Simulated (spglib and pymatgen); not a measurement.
Film: V3AsN, Cmcm (No. 63), a = 3.1161 Å, b = 10.2278 Å, c = 7.5514 Å, α = β = γ = 90.00°.

Substrate: AlN, P6₃mc (No. 186), a = b = 3.1286 Å, c = 5.0170 Å, α = β = 90.00°, γ = 120.00°; face (001).

**Question.** How well do low-index faces of V3AsN match AlN (001)? Give a small common cell within about 3 % in length and 1 % in angle.

**Answer.** Several could match; the one computed here: lattice matching after Zur and McGill, cells up to 250 Å², about 3 % in length and 1 % in angle, strain as put on the film; geometry alone, chemistry at the interface ignored.

| film face | film meshes | substrate meshes | area (Å²) | side 1 (Å) | side 2 (Å) | angle (°) | strain 1 (%) | strain 2 (%) |
|---|---|---|---|---|---|---|---|---|
| (100) | none | – | – | – | – | – | – | – |
| (010) | 5 | 14 | 118.7 | 3.13 | 37.93 | 90.0 | +0.4 | +0.5 |
| (001) | 7 | 13 | 110.2 | 3.13 | 35.26 | 87.5 | +0.4 | -1.6 |
| (110) | 5 | 24 | 203.4 | 5.42 | 37.54 | 90.0 | +1.4 | -0.6 |

AlN: Structure: Materials Project mp-661, relaxed with DFT.

Structure: Materials Project mp-1079224, relaxed with DFT. By spglib and pymatgen, symprec 0.01 Å.
